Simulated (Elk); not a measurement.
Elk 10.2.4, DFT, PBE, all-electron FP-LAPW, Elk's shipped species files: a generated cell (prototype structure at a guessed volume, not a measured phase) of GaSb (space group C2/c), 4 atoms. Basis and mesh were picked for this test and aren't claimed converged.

| Quantity | Value |
|---|---|
| cell | 4.25, 4.25, 7.52 Å; 97.7, 97.7, 72.3° |
| task | ground state |
| xctype | 20 |
| swidth | 0.001 Hartree |
| k mesh (ngridk) | 6×6×4 |
| maxscl | 100 |
| rgkmax | 7 (default) |
| empty states an atom (nempty) | 4 (default) |
| epspot (Hartree) | 1e-06 (default) |
| epsengy (Hartree) | 0.0001 (default) |
| k-points after symmetry | 47 |
| largest matrix size | 388 |
| valence states | 44 |

Settings of this run: mixtype = 1, beta0 = 0.01, tefvit = false; 4 threads, 1 BLAS thread.

```
loop  total energy (Hartree)  RMS change in potential
----  ----------------------  -----------------------
1             -16865.4955816                        -
2             -16865.4027084             0.1380242234
3             -16865.2575876             0.1340209627
4             -16865.0540471             0.1288771197
5             -16864.7861253             0.1227372277
6             -16864.4497529             0.1157552501
7             -16864.0441543             0.1080878046
8             -16863.5728983         0.9989342799E-01
9             -16863.0438712         0.9133515738E-01
10            -16862.8010000         0.8261009170E-01
11            -16861.8645532         0.7380777001E-01
12            -16861.2435861         0.6518646612E-01
13            -16860.6240102         0.5687864993E-01
14            -16860.0204333         0.4902487804E-01
…                          …                        …
24            -16856.3506085         0.5575897830E-02
25            -16856.2198324         0.4181236170E-02
26            -16856.1166722         0.3094081106E-02
27            -16856.0365284         0.2259106137E-02
28            -16855.9752000         0.1627250925E-02
29            -16855.9289715         0.1156155145E-02
30            -16855.8946406         0.8101162937E-03
31            -16855.8695247         0.5597181287E-03
…                          …                        …
40            -16855.8131584         0.1033234640E-04
41            -16855.8121841         0.6143446100E-05
42            -16855.8118910         0.3584521760E-05
43            -16855.8117171         0.2066182619E-05
44            -16855.8116130         0.1172677440E-05
45            -16855.8115524         0.6576063485E-06
46            -16855.8115189         0.3646087812E-06
47            -16855.8114974                        -
```

It converged after 47 self-consistent loops.

Which change of one setting makes this cycle converge in far fewer steps?

This is not unique; one that fits is beta0 = 0.1 (19 self-consistent loops) or beta0 = 0.05 (default) (21 self-consistent loops), all else kept. With more settings changed, the fewest of all runs of this system: mixtype = 3 (default), beta0 = not set, mixsdb = 3, broydpm = [0.4, 0.15] (default) (15). The first change moves the result by: energy 0.16 meV/atom. Counts are of single runs.
